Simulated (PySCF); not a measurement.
Gas-phase reaction: GeCl2 + GeH4 = GeHCl + GeH3Cl

Energies from PySCF, thermal terms from the rigid-rotor harmonic-oscillator model, ideal gas at 1 bar. † marks an energy on the PBE0/def2-TZVP geometry and frequencies; other levels use their own. MP2 and CCSD(T) freeze the core. 6-31G* has spherical d functions here. All species are closed-shell singlets. B3LYP is the form with VWN-RPA correlation. Ge: all electrons, no relativistic terms. GeHCl: computed as isolated molecules; such fragments, hydroxides, amides, oligomers or adducts are transient or little studied in the gas. MP2 isn't extrapolated to the basis-set limit; its ΔH°(298 K) is 69.5 kJ in def2-SVP and 70.0 kJ in def2-TZVPP. CCSD(T) isn't extrapolated to the basis-set limit; its ΔH°(298 K) is 67.0 kJ in def2-SVP and 65.9 kJ in def2-TZVPP. The harmonic model lacks anharmonicity and excited electronic states, which grow with temperature; levels with a mode under 35 cm⁻¹ are left out.

ΔH° and ΔS° at 298 K: B3LYP/6-31G* 74 kJ, 15 J/K; CCSD(T)/def2-SVP† 67 kJ, 16 J/K; HF/6-31G* 50 kJ, 16 J/K; MP2/def2-TZVPP† 70 kJ, 16 J/K.

### Question
With the heat capacities included, give log10 K (1 bar) at 500, 1400, 1800, 2000, 2500 K from B3LYP/6-31G*, CCSD(T)/def2-SVP†, HF/6-31G*, MP2/def2-TZVPP†.

### Answer
```csv
T (K),B3LYP/6-31G*,CCSD(T)/def2-SVP†,HF/6-31G*,MP2/def2-TZVPP†
500,-6.9,-6.2,-4.4,-6.5
1400,-1.9,-1.7,-1.0,-1.8
1800,-1.3,-1.1,-0.6,-1.2
2000,-1.1,-0.9,-0.5,-1.0
2500,-0.7,-0.6,-0.2,-0.6
```
